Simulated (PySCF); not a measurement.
Gas-phase reaction: Sb2 + 3 C2H6 → 2 Sb(CH3)3

Energies from PySCF (xtb for GFN2), thermal terms from the rigid-rotor harmonic-oscillator model, ideal gas at 1 bar. † marks an energy on the PBE0/def2-TZVP geometry and frequencies; other levels use their own. MP2 freezes the core. All species are closed-shell singlets. Sb: scalar-relativistic def2 core potential, no spin-orbit coupling. MP2 isn't extrapolated to the basis-set limit; its ΔH°(298 K) is 161.1 kJ in def2-SVP and 54.6 kJ in def2-TZVPP. The harmonic model lacks anharmonicity and excited electronic states, which grow with temperature; levels with a mode under 35 cm⁻¹ are left out. Internal rotation in C2H6 is treated as a harmonic vibration of one conformer, which makes the entropy rough. Soft modes under 120 cm⁻¹ make the harmonic entropy rough for Sb(CH3)3.

| level | ΔE electronic, kJ | ΔH°(298 K), kJ | ΔS°(298 K), J/K | ΔG°(1200 K), kJ |
|---|---|---|---|---|
| BLYP/def2-TZVP† | 125 | 107 | -224 | 335 |
| GFN2-xTB | 200 | 178 | -213 | 392 |
| HF/def2-TZVP† | 115 | 96 | -224 | 325 |
| MP2/def2-SVP† | 180 | 161 | -224 | 389 |
| PBE0/def2-SVP† | 116 | 97 | -224 | 326 |
ΔH° is lowest at HF/def2-TZVP† and highest at GFN2-xTB. No reference value is set beside these.
